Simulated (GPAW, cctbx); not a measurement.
# CsNi: what bonding does to one electron reflection, worked out

CsNi, Cmmm (no. 65), a = 6.1625 Å, b = 6.1752 Å, c = 4.2931 Å, α = 90.00°, β = 90.00°, γ = 90.00°.

| atom | mult. | x | y | z |
| --- | --- | --- | --- | --- |
| Cs1 | 2 | 0 | 0 | 0 |
| Ni1 | 2 | 1/2 | 0 | 1/2 |

The cell comes from substitution in a known structure type and wasn't matched to any measured phase.

A DFT run (GPAW, PBE, 450 eV, 6×5×5 k-points (along the axes of the calculation cell), Fermi–Dirac width 0.1 eV, spin-polarised) gives the static X-ray structure factor of 110 as 48.221 e for the conventional cell; superposed free atoms give 48.781 e. **Problem.** Find the Fourier component V of the crystal potential and the two-beam extinction distance at 120 kV in both cases.

### 1. Geometry

The cell volume is Ω = 163.37 Å³ and d(110) = 4.3620 Å, so g = 1/d = 0.2293 Å⁻¹.

### 2. The nuclei

Electrons feel nuclei as well as electrons, so the nuclear charges are summed with the same phases.

Phase sums Σ exp(2πi h·x), turned so that the total is real and positive: Cs +2.000, Ni -2.000. Then F_Z = 55 × (+2.000) + 28 × (-2.000) = 54.00 e. The electron term has the same sign for this reflection.

### 3. Mott–Bethe

Poisson's equation, term by term, gives V = (e/4πε₀)(F_Z − F)/(πΩg²), with e/4πε₀ = 14.3996 V Å.

The prefactor is 14.3996 × 4.3620²/(π × 163.37) = 0.53381 V per electron. Free atoms: (54.00 − 48.781) × 0.53381 = 2.786 V. Crystal: (54.00 − 48.221) × 0.53381 = 3.085 V. F changes by -1.15 % and V by +10.7 %: the same 0.56 e is measured against F_Z − F = 5.2 e in place of F = 48.8 e.

### 4. Extinction distance

In the two-beam case ξ = 1/(λU) with U = 2γm₀eV/h², that is ξ = 150.41 V Å²/(γλV).

At 120 kV, λ = 0.03349 Å and γ = 1.2348. Free atoms: ξ = 1305 Å. Crystal: ξ = 1179 Å. The thickness fringes go as sin²(πt/ξ), so the two patterns slip by a quarter of a period when t|1/ξ₁ − 1/ξ₀| = 1/4, at t ≈ 304 nm. Thermal motion, absorption and many-beam coupling, left out here, change a real pattern.

### 5. Answer

V(110) is 3.08 V against 2.79 V, and ξ is 1179 against 1305 Å. Limits: static atoms, two beams; a ferromagnetic start is the only order tried, and the real ground state may be antiferromagnetic or insulating.

Run times and hardware (CsNi), on shared hosts:

| program | run | level | atoms | k-mesh | cutoff | hardware | wall time |
| --- | --- | --- | --- | --- | --- | --- | --- |
| GPAW | relaxation | PBE, spin-polarised | 2 | 5×5×3 | 570 eV | 4 MPI ranks of Arm Neoverse V1 | 3.1 min |
| GPAW | SCF and density | PBE, spin-polarised | 2 | 6×5×5 | 450 eV | 4 MPI ranks of Arm Neoverse V1 | 21 s |
| cctbx | structure factors | – | – | – | – | 1 thread of Arm Neoverse V1 | 0.29 s |

Each time is that of one step. Some steps read the files of earlier runs, which need not all be listed here.
